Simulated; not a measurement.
Competing hops of interstitial Li in amorphous Si27O24N20 (a melt-quenched model of 71 atoms), charge state +1

Consider interstitial Li in amorphous Si27O24N20 (a melt-quenched model of 71 atoms), charge state +1. Level of theory: PBE, PAW (plane waves to 420 eV).

Cell of 71 host sites held at the glass model's own volume; the Γ point alone; Fermi-Dirac width 0.01 eV, spin-restricted; finite-size errors left in. No zero-point or tunnelling terms. This is one neighbourhood of one small, fast-quenched model, and the added charge may sit on a native defect of the glass. The charge state is imposed; whether it is stable for some Fermi level was not computed. Sites that were not tried may lie lower.

Barriers: single points on a 2×2×2 k-point mesh shifted by half a step at the bands' geometries.

```csv
Route,Start site over the lowest site run (eV),Hop (Å),Forward barrier (eV),Backward barrier (eV),Neighbours at the start,Neighbours at the saddle,Saddle order,"Forward, on the band's own sampling (eV)"
Li moves alone to another site,0.11,3.33,0.42,0.11,"N at 2.07; O at 1.87, O at 1.95 Å",2 O at 1.97 Å,not checked,0.43
```

Paths come from climbing-image nudged elastic band runs.   A further band (a concerted move, in which Li travels most, 4.64 Å) gave 0.65 eV forward on its own sampling, 0.65 eV above the lowest site run, but a shoulder points to a second hump between its images, so it is not taken as a result.
